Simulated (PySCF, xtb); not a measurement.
C4H5ClSi, SMILES C=CC#C[SiH2]Cl.

GFN2-xTB (xtb 6.7.1) at its own geometry gives an orbital gap of 3.80 eV and a dipole moment of 2.00 D.

Geometry optimised at r2SCAN-D4/def2-SVP. A frequency run showed that this geometry is not a minimum. This is a generated structure with no PubChem entry under its InChIKey; it may be hypothetical.

Task: What does PBE/def2-TZVP (PySCF) give? (An estimate is asked for; the answer gives what the named calculation found.)

Result: gap 3.85 eV (levels -6.37 and -2.53 eV), dipole 2.23 D.
